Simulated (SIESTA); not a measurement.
Input and output of a self-consistent single point for MnS (P1, 4 atoms in the cell) (SIESTA).

Computed with SIESTA 5.4.2 with GGA PBE, numerical atomic orbitals DZP, PseudoDojo PBE standard norm-conserving potentials (rewritten from UPF to PSML).

The change in words: atoms moved at random. Reference geometry:
```yaml
crystal:
  lattice:
    - [5.22000, 2.61000, 2.61000]
    - [2.61000, 5.22000, 2.61000]
    - [2.61000, 2.61000, 5.22000]
  atoms:
    - { symbol: Mn, position: [0.00000, 0.00000, 0.00000], spin: 5.0 }
    - { symbol: Mn, position: [0.50000, 0.50000, 0.50000], spin: -5.0 }
    - { symbol: S, position: [0.25000, 0.25000, 0.25000] }
    - { symbol: S, position: [0.75000, 0.75000, 0.75000] }
```
(The spins are starting values, not results.)

Reference input (self-consistent single point, DFT, GGA PBE, numerical atomic orbitals DZP, PseudoDojo PBE standard norm-conserving potentials (rewritten from UPF to PSML)): XC.functional = GGA; XC.authors = PBE; potentials = PseudoDojo PBE standard; PAO.BasisSize = DZP; PAO.EnergyShift = 0.01 Ry; MeshCutoff = 400 Ry; kgrid.MonkhorstPack = 4 4 4; OccupationFunction = FD; ElectronicTemperature = 0.02 eV; Spin = polarized; DM.InitSpin = [1 +5.00, 2 -5.00, 3 +0.00, 4 +0.00]; MaxSCFIterations = 150. This run's input differs from it in these lines:

```diff
@@ -18,6 +18,6 @@
 %block AtomicCoordinatesAndAtomicSpecies
-     0.000000000    0.000000000    0.000000000  1
-     5.220000000    5.220000000    5.220000000  1
-     2.610000000    2.610000000    2.610000000  2
-     7.830000000    7.830000000    7.830000000  2
+    -0.020352780   -0.026969130    0.029594790  1
+     5.150975940    5.240650320    5.204919420  1
+     2.637723420    2.627557470    2.620353870  2
+     7.891656030    7.818766560    7.805134530  2
 %endblock AtomicCoordinatesAndAtomicSpecies
```

Output, abridged:

```
        iscf     Eharris(eV)        E_KS(eV)     FreeEng(eV)     dDmax    Ef(eV) dHmax(eV)
   scf:    1    -6512.615874    -6519.722549    -6519.722549  0.601570 -1.433056 12.653974
     spin moment: {S} , |S| = {        0.0        0.0    0.00000 }     0.00000
   scf:    2    -6526.114689    -6523.129246    -6523.129246  0.087215 -2.066981  8.801507
     spin moment: {S} , |S| = {        0.0        0.0    0.00000 }     0.00000
   scf:    3    -6527.156854    -6526.235993    -6526.235993  0.191824 -2.783952  0.333331
     spin moment: {S} , |S| = {        0.0        0.0   -0.00000 }    -0.00000
   [... lines left out ...]
     spin moment: {S} , |S| = {        0.0        0.0    0.00000 }     0.00000
   scf:   15    -6526.253803    -6526.253802    -6526.253802  0.000015 -2.865518  0.000571
     spin moment: {S} , |S| = {        0.0        0.0    0.00000 }     0.00000
   scf:   16    -6526.253803    -6526.253803    -6526.253803  0.000012 -2.865388  0.000452
     spin moment: {S} , |S| = {        0.0        0.0   -0.00000 }    -0.00000
   scf:   17    -6526.253803    -6526.253803    -6526.253803  0.000009 -2.865288  0.000358
     spin moment: {S} , |S| = {        0.0        0.0   -0.00000 }    -0.00000
SCF Convergence by DM+H criterion
max |DM_out - DM_in|         :     0.0000092078
max |H_out - H_in|      (eV) :     0.0003576323
SCF cycle converged after 17 iterations

Using DM_out to compute the final energy and forces

siesta: E_KS(eV) =            -6526.2538

siesta: E_KS - E_eggbox =     -6526.2538

siesta: Atomic forces (eV/Ang):
     1    0.026261    0.059412   -0.054824
     2    0.265386    0.054561    0.102011
     3   -0.094598   -0.124065   -0.094991
     4   -0.200865    0.007256    0.054096
   Tot   -0.003817   -0.002836    0.006292
   Max    0.265386
   Res    0.118226    sqrt( Sum f_i^2 / 3N )
   Max    0.265386    constrained

Stress tensor Voigt[x,y,z,yz,xz,xy] (kbar):       37.84       47.33       47.15        1.52        1.70        1.62
(Free)E + p*V (eV/cell)    -6528.2116
   [... lines left out ...]
siesta: FreeEng =     -6526.253803
siesta: Cell volume =         71.118324 Ang**3
siesta:         -44.10599391        -45.99024887  kBar
   [... lines left out ...]
              0.016   0.014   0.018   0.016   0.017

mulliken: Qtot =       21.000

Mulliken Atomic Populations:
Atom #   charge [q] valence [e]      Sz [e]  Species
     1     0.197242   14.802758    4.562100  Mn
     2     0.200428   14.799572   -4.563035  Mn
     3    -0.194890    6.194890    0.011214  S
     4    -0.202780    6.202780   -0.010280  S
 Total    -0.000000               -0.000000
```

The run converged in 17 iterations. Against the reference run the free energy rises by 4.7 meV/atom, the pressure goes from -4.74 to -4.41 GPa, the largest force goes from 0.000 to 0.290 eV/Å and the gap on the mesh goes from 1.305 to 1.260 eV.

The starting cell has typed, rounded lattice constants, without a prior relaxation at this level. For this run, on top of that: atoms moved at random. The magnetic order is the one reached from the typed start; others were not searched systematically. Values carry the incompleteness of an atom-centred basis. With a pressure of about -4 GPa the cell is away from its equilibrium volume at this level.

Cost on one core of a shared machine: roughly 3 min.
